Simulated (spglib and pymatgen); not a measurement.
```cif
data_Al2Ca2F12Li2
_chemical_formula_sum 'Li2 Ca2 Al2 F12'
_space_group_name_H-M_alt 'P-31c'
_space_group_IT_number 163
_space_group_name_Hall '-P 3 2c'
_cell_length_a 5.08318
_cell_length_b 5.08318
_cell_length_c 9.74956
_cell_angle_alpha 90.000
_cell_angle_beta 90.000
_cell_angle_gamma 120.000
loop_
_atom_site_label
_atom_site_type_symbol
_atom_site_symmetry_multiplicity
_atom_site_Wyckoff_symbol
_atom_site_fract_x
_atom_site_fract_y
_atom_site_fract_z
_atom_site_occupancy
Li1 Li 2 c 0.33333 0.66667 0.25000 1
Ca1 Ca 2 b 0.00000 0.00000 0.00000 1
Al1 Al 2 d 0.66667 0.33333 0.25000 1
F1 F 12 i 0.37582 0.03132 0.14313 1
```

Problem. Compute the powder pattern for Cu Kα radiation (λ = 1.54184 Å).

Solution. Simulated powder pattern, Cu Kα, λ = 1.54184 Å (kinematic, ideal powder, no thermal factors, no anomalous dispersion; the 30 strongest lines at most, above 1 %, up to 2θ = 90°):

```json
[
 {"2θ (°)": "18.20", "I/Imax (%)": "4.1", "hkl": "(0002)"},
 {"2θ (°)": "20.17", "I/Imax (%)": "5.9", "hkl": "(1 0 -1 0)"},
 {"2θ (°)": "22.16", "I/Imax (%)": "40", "hkl": "(1 0 -1 1)"},
 {"2θ (°)": "27.30", "I/Imax (%)": "100", "hkl": "(1 0 -1 2)"},
 {"2θ (°)": "34.30", "I/Imax (%)": "2.6", "hkl": "(1 0 -1 3)"},
 {"2θ (°)": "40.01", "I/Imax (%)": "83", "hkl": "(2 -1 -1 2)+(1 1 -2 2)"},
 {"2θ (°)": "41.00", "I/Imax (%)": "9.5", "hkl": "(2 0 -2 0)"},
 {"2θ (°)": "42.39", "I/Imax (%)": "9.8", "hkl": "(1 0 -1 4)"},
 {"2θ (°)": "45.20", "I/Imax (%)": "18", "hkl": "(2 0 -2 2)"},
 {"2θ (°)": "50.05", "I/Imax (%)": "3.2", "hkl": "(2 0 -2 3)"},
 {"2θ (°)": "51.98", "I/Imax (%)": "65", "hkl": "(1 1 -2 4)+(2 -1 -1 4)"},
 {"2θ (°)": "55.20", "I/Imax (%)": "2.9", "hkl": "(2 1 -3 0)"},
 {"2θ (°)": "56.07", "I/Imax (%)": "2.6", "hkl": "(2 1 -3 1)+(3 -1 -2 1)"},
 {"2θ (°)": "56.64", "I/Imax (%)": "2.9", "hkl": "(0006)"},
 {"2θ (°)": "58.63", "I/Imax (%)": "21", "hkl": "(2 1 -3 2)+(3 -1 -2 2)"},
 {"2θ (°)": "60.76", "I/Imax (%)": "6.4", "hkl": "(1 0 -1 6)"},
 {"2θ (°)": "62.74", "I/Imax (%)": "5.1", "hkl": "(2 1 -3 3)"},
 {"2θ (°)": "63.39", "I/Imax (%)": "27", "hkl": "(3 0 -3 0)"},
 {"2θ (°)": "63.77", "I/Imax (%)": "2.5", "hkl": "(2 0 -2 5)"},
 {"2θ (°)": "68.54", "I/Imax (%)": "7.3", "hkl": "(2 -1 -1 6)+(1 1 -2 6)"},
 {"2θ (°)": "72.27", "I/Imax (%)": "6.6", "hkl": "(2 0 -2 6)"},
 {"2θ (°)": "75.05", "I/Imax (%)": "2.3", "hkl": "(3 -1 -2 5)+(2 1 -3 5)"},
 {"2θ (°)": "77.65", "I/Imax (%)": "4.5", "hkl": "(2 2 -4 2)+(4 -2 -2 2)"},
 {"2θ (°)": "78.48", "I/Imax (%)": "3.2", "hkl": "(0008)"},
 {"2θ (°)": "79.04", "I/Imax (%)": "2.8", "hkl": "(4 -1 -3 1)+(3 1 -4 1)"},
 {"2θ (°)": "81.22", "I/Imax (%)": "8.4", "hkl": "(4 -1 -3 2)+(3 1 -4 2)"},
 {"2θ (°)": "83.08", "I/Imax (%)": "7.3", "hkl": "(3 -1 -2 6)+(2 1 -3 6)"},
 {"2θ (°)": "86.34", "I/Imax (%)": "11", "hkl": "(4 -2 -2 4)+(2 2 -4 4)"},
 {"2θ (°)": "89.10", "I/Imax (%)": "4.5", "hkl": "(2 -1 -1 8)+(1 1 -2 8)"},
 {"2θ (°)": "89.85", "I/Imax (%)": "2.7", "hkl": "(3 1 -4 4)+(4 -1 -3 4)"}
]
```

Structure: Materials Project mp-6134, relaxed with DFT. Analysis: spglib and pymatgen, 0.01 Å.
